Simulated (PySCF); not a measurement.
AlF, SMILES [F][Al] (connectivity only; charge and spin as stated), neutral, multiplicity 1. Atoms are numbered in the order given.

```xyz
2

Al     0.0000     0.0000    -0.6813
F      0.0000     0.0000     0.9840
```
Charge 0, spin multiplicity 1.

Coordinates come from a PBE0-D3(BJ)/def2-TZVPD optimisation.

The numbers are results of TDA-LC-ωPBE/def2-TZVPD run with PySCF, not measurements.

Vertical excitations; the highest root listed may be one member of a degenerate set.  State labels are in the subgroup C2v.

```tsv
state	symmetry	energy (eV)	λ (nm)	f	main pairs
S1	B1	5.62	221	0.558	HOMO→LUMO (degenerate set)
S2	B2	5.62	221	0.558	HOMO→LUMO+1 (degenerate set)
S3	A1	6.92	179	0.559	HOMO→LUMO+3 84 %
S4	A1	7.50	165	0.006	HOMO→LUMO+2 86 %, HOMO→LUMO+3 13 %
S5	A2	8.31	149	0.000	HOMO→LUMO+4 (degenerate set)
S6	A1	8.31	149	0.000	HOMO→LUMO+5 (degenerate set)
S7	B1	8.73	142	0.013	HOMO→LUMO+6 (degenerate set)
S8	B2	8.73	142	0.013	HOMO→LUMO+7 (degenerate set)
S9	A2	9.07	137	0.000	HOMO−2→LUMO+1 47 %, HOMO−1→LUMO 47 %
S10	A2	9.14	136	0.000	HOMO−1→LUMO 47 %, HOMO−2→LUMO+1 47 %
T1	B1	2.91	426	0	HOMO→LUMO (degenerate set)
T2	B2	2.91	426	0	HOMO→LUMO+1 (degenerate set)
T3	A1	5.26	236	0	HOMO→LUMO+3 63 %, HOMO→LUMO+2 20 %, HOMO→LUMO+9 12 %
T4	A1	6.91	180	0	HOMO→LUMO+2 71 %, HOMO→LUMO+3 25 %
```
Triplets are in the Tamm–Dancoff approximation.
